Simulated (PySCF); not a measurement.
Gas-phase reaction: 3 H3SiGeH3 ⇌ Ge3H8 + 3 SiH3 + H

Computed with PySCF and rigid-rotor harmonic-oscillator thermochemistry at 1 bar. † marks an energy on the PBE0/def2-TZVP geometry and frequencies. MP2 freezes the core. Open shells (unrestricted): SiH3 (multiplicity 2), H (multiplicity 2); the rest are closed-shell singlets. Ge: all electrons, no relativistic terms. MP2 isn't extrapolated to the basis-set limit.

ωB97M-V/def2-TZVP† gives ΔH°(298 K) = 692 kJ.

Question: What do PBE0/def2-SVP†, ωB97X-V/def2-TZVP†, MP2/def2-TZVPP† give?

Answer: PBE0/def2-SVP†: 655 kJ; ωB97X-V/def2-TZVP†: 697 kJ; MP2/def2-TZVPP†: 653 kJ. For scale, ΔH°(298 K) is 692 kJ at this level, 697 kJ at ωB97X-V/def2-TZVP†, and runs from 504 to 738 kJ over the 18 levels computed.
